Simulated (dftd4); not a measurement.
C₂HO₂, doublet, at a GFN2-xTB geometry; dftd4 with D4 for r2scan.

dftd4 was given this input:
```
$ dftd4 mol.xyz --func r2scan --charge 0 --json dftd4.json --noedisp --property

# file mol.xyz
5

C      0.30015245     0.57654307    -0.00320973
C     -0.04616333    -0.74099440     0.01074143
O      0.81661887     1.61515168    -0.00946412
O     -1.12307586    -1.33031135    -0.00098104
H      0.92772123    -1.29201474     0.03837103
```

**Question.** Predict the main parts of the log of this dftd4 run.

**Answer.** 
```
                    ____  _____ _____     ____  _  _
      -------------|  _ \|  ___|_   _|---|  _ \| || |------------
     |             | | | | |_    | | ___ | | | | || |_           |
     |             | |_| |  _|   | ||___|| |_| |__   _|          |
     |             |____/|_|     |_|     |____/   |_|            |
     |             ===================================           |
     |            E. Caldeweyher, S. Ehlert & S. Grimme          |
     |          Mulliken Center for Theoretical Chemistry        |
     |                    University of Bonn                     |
      -----------------------------------------------------------

Rational (Becke-Johnson) damping: r2scan-D4-ATM
---------------------
  s6         1.0000
  s8         0.6019
  s9         1.0000
  a1         0.5156
  a2         5.7734
 alp        16.0000
--------------------

Atomic data, radii in Ångström:
------------------------------------------------------
   Z          R(cov)      r4/r2   hardness         EN
------------------------------------------------------
   6 C        1.0000     1.6431     0.4220     2.5500
   8 O        0.8400     1.3725     0.5869     3.4400
   1 H        0.4267     1.0622     0.4726     2.2000
------------------------------------------------------

Atomic reference systems (in atomic units):
----------------------------------------------------------------------------
   Z        #      CN     q+Z       C6(AA)   #      CN     q+Z       C6(AA)
----------------------------------------------------------------------------
   6 C      1  0.0000  6.0000      49.3833   2  0.9189  5.8288      52.1688
            3  1.9079  5.8579      35.6972   4  2.8312  5.7775      35.8445
            5  3.7487  5.7435      28.6317   6  2.9183  5.8956      32.2504
            7  0.8556  6.2103      25.6194
   8 O      1  0.0000  8.0000      15.5711   2  0.8042  7.6453      20.8489
            3  1.6112  7.4012      24.8631   4  0.9798  8.0000      14.9880
   1 H      1  0.0000  1.0000       7.6362   2  0.8942  1.0000       3.0374
----------------------------------------------------------------------------

Atomic properties (in atomic units):
----------------------------------------------------------------------------
     #    Z              CN          q      C6(AA)        C8(AA)   alpha(0)
----------------------------------------------------------------------------
     1    6 C        1.8369     0.1950     26.9853      780.4606     8.3825
     2    6 C        2.7559     0.1639     25.8254      746.9149     8.2951
     3    8 O        0.8556    -0.2563     18.9481      382.3837     5.8408
     4    8 O        0.8563    -0.2714     19.2085      387.6376     5.8808
     5    1 H        0.9199     0.1688      1.2720       15.3759     1.7638
----------------------------------------------------------------------------

Molecular properties (in atomic units):
----------------------------------------
 molecular C6                 402.3644
 molecular C8                9613.0950
----------------------------------------

Dispersion energy:      -5.6514074488576E-04 Eh

[Info] JSON dump of results written to 'dftd4.json'
```
